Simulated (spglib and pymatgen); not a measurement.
Simulated powder pattern, Cu Kα, λ = 1.54184 Å (kinematic, ideal powder, no thermal factors, no anomalous dispersion; the 14 strongest lines at most, above 1 %, up to 2θ = 90°):

```
2θ (°)  I/Imax (%)
------  ----------
22.38           20
36.95           72
43.62          100
45.67           12
53.25          1.5
58.46          5.7
66.57           27
71.20           30
78.65           22
83.02          4.9
```

Task: Which structure gives this pattern?
(A) HfCo2, Fd-3m, origin choice 1 (No. 227), a = b = c = 6.8814 Å, α = β = γ = 90.00°
(B) Hf2Si, I4/mcm (No. 140), a = b = 6.5507 Å, c = 5.1657 Å, α = β = γ = 90.00°
(C) HfCo, Pm-3m (No. 221), a = b = c = 3.1631 Å, α = β = γ = 90.00°
(D) Hf2Ge, I4/mcm (No. 140), a = b = 6.5805 Å, c = 5.2930 Å, α = β = γ = 90.00°

Result: A, HfCo2, Fd-3m, origin choice 1 (No. 227), a = b = c = 6.8814 Å, α = β = γ = 90.00°

Other candidates: Hf2Ge, DFT-relaxed, Materials Project mp-9939; HfCo, DFT-relaxed, Materials Project mp-2027; Hf2Si, DFT-relaxed, Materials Project mp-9938.

The structure is the DFT-relaxed one (GGA, GGA+U or r2SCAN) of Materials Project entry mp-2337. Analysis: spglib and pymatgen, 0.01 Å.
